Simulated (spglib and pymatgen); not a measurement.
HoCoGe in Pnma

Space group Pnma (No. 62); a = 6.856 Å, b = 4.217 Å, c = 7.060 Å, α = 90.00°, β = 90.00°, γ = 90.00°

```json
[
 {"atom": "Ho", "site": "4c", "symmetry": ".m.", "x": "0.4859", "y": "0.2500", "z": "0.1972"},
 {"atom": "Co", "site": "4c", "symmetry": ".m.", "x": "0.1530", "y": "0.2500", "z": "0.9354"},
 {"atom": "Ge", "site": "4c", "symmetry": ".m.", "x": "0.2018", "y": "0.7500", "z": "0.1020"}
]
```

In the conventional cell, repeated periodically, the Ho atom at (0.4859, 0.2500, 0.1972) of the first cell is removed; no atom relaxes.

Problem. Give the symmetry of the changed crystal and its independent sites.

Solution. Monoclinic, point group m (order 2, from 8), Pearson symbol mP11. Geometry alone; nothing is said of energy. Sites in one of the equivalent settings:

Space group Pm (No. 6); a = 6.856 Å, b = 4.217 Å, c = 7.060 Å, α = 90.00°, β = 90.00°, γ = 90.00°

| atom | site | symmetry | x | y | z |
|---|---|---|---|---|---|
| Ho | 1b | m | 0.5141 | 0.5000 | 0.8028 |
| Ho | 1b | m | 0.0141 | 0.5000 | 0.6972 |
| Ho | 1a | m | 0.9859 | 0.0000 | 0.3028 |
| Co | 1a | m | 0.6530 | 0.0000 | 0.5646 |
| Co | 1b | m | 0.3470 | 0.5000 | 0.4354 |
| Co | 1b | m | 0.8470 | 0.5000 | 0.0646 |
| Co | 1a | m | 0.1530 | 0.0000 | 0.9353 |
| Ge | 1a | m | 0.2982 | 0.0000 | 0.6020 |
| Ge | 1b | m | 0.7018 | 0.5000 | 0.3980 |
| Ge | 1b | m | 0.2018 | 0.5000 | 0.1020 |
| Ge | 1a | m | 0.7982 | 0.0000 | 0.8980 |

The structure is the DFT-relaxed one (GGA, GGA+U or r2SCAN) of Materials Project entry mp-1095599. Analysis: spglib and pymatgen, 0.01 Å.
